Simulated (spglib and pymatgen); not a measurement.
# Cs$_{2}$Cr$_{4}$CdH$_{4}$O$_{16}$: a form to analyse

Consider the following.

```yaml
crystal:
  lattice:
    - [7.70984, 0.00000, 0.00000]
    - [-1.20783, 8.04298, 0.00000]
    - [-3.69750, -0.72070, 7.25127]
  atoms:
    - { symbol: Cs, position: [0.73250, 0.82760, 0.25950] }
    - { symbol: Cs, position: [0.26750, 0.17240, 0.74050] }
    - { symbol: Cr, position: [0.26360, 0.67490, 0.49820] }
    - { symbol: Cr, position: [0.73640, 0.32510, 0.50180] }
    - { symbol: Cr, position: [0.71530, 0.84520, 0.77030] }
    - { symbol: Cr, position: [0.28470, 0.15480, 0.22970] }
    - { symbol: Cd, position: [0.00000, 0.50000, 0.00000] }
    - { symbol: H, position: [0.76200, 0.19420, 0.99200] }
    - { symbol: H, position: [0.23800, 0.80580, 0.00800] }
    - { symbol: H, position: [0.81260, 0.28840, 0.18250] }
    - { symbol: H, position: [0.18740, 0.71160, 0.81750] }
    - { symbol: O, position: [0.89620, 0.92430, 0.73090] }
    - { symbol: O, position: [0.10380, 0.07570, 0.26910] }
    - { symbol: O, position: [0.78020, 0.30720, 0.05240] }
    - { symbol: O, position: [0.21980, 0.69280, 0.94760] }
    - { symbol: O, position: [0.82810, 0.22220, 0.39370] }
    - { symbol: O, position: [0.17190, 0.77780, 0.60630] }
    - { symbol: O, position: [0.49590, 0.21560, 0.45000] }
    - { symbol: O, position: [0.50410, 0.78440, 0.55000] }
    - { symbol: O, position: [0.88130, 0.33950, 0.72690] }
    - { symbol: O, position: [0.11870, 0.66050, 0.27310] }
    - { symbol: O, position: [0.71700, 0.50790, 0.43010] }
    - { symbol: O, position: [0.28300, 0.49210, 0.56990] }
    - { symbol: O, position: [0.76700, 0.68180, 0.88950] }
    - { symbol: O, position: [0.23300, 0.31820, 0.11050] }
    - { symbol: O, position: [0.33200, 0.01530, 0.11410] }
    - { symbol: O, position: [0.66800, 0.98470, 0.88590] }
```

Question: Find the space group, the conventional cell and the occupied Wyckoff positions.

Answer: Triclinic, point group -1, Pearson symbol aP27; the primitive cell holds 27 atoms. Sites, in one of the equivalent choices of origin:

Space group P-1 (No. 2); a = 7.7098 Å, b = 8.1332 Å, c = 8.1714 Å, α = 91.15°, β = 116.90°, γ = 98.54°

| atom | site | symmetry | x | y | z |
|---|---|---|---|---|---|
| Cs | 2i | 1 | 0.2675 | 0.1724 | 0.7405 |
| Cr | 2i | 1 | 0.2636 | 0.6749 | 0.4982 |
| Cr | 2i | 1 | 0.2847 | 0.1548 | 0.2297 |
| Cd | 1c | -1 | 0.0000 | 0.5000 | 0.0000 |
| H | 2i | 1 | 0.2380 | 0.8058 | 0.0080 |
| H | 2i | 1 | 0.8126 | 0.2884 | 0.1825 |
| O | 2i | 1 | 0.1038 | 0.0757 | 0.2691 |
| O | 2i | 1 | 0.7802 | 0.3072 | 0.0524 |
| O | 2i | 1 | 0.8281 | 0.2222 | 0.3937 |
| O | 2i | 1 | 0.4959 | 0.2156 | 0.4500 |
| O | 2i | 1 | 0.1187 | 0.6605 | 0.2731 |
| O | 2i | 1 | 0.2830 | 0.4921 | 0.5699 |
| O | 2i | 1 | 0.2330 | 0.3182 | 0.1105 |
| O | 2i | 1 | 0.3320 | 0.0153 | 0.1141 |

Structure: Materials Project mp-572375, relaxed with DFT. (spglib and pymatgen; tolerance 0.01 Å.)
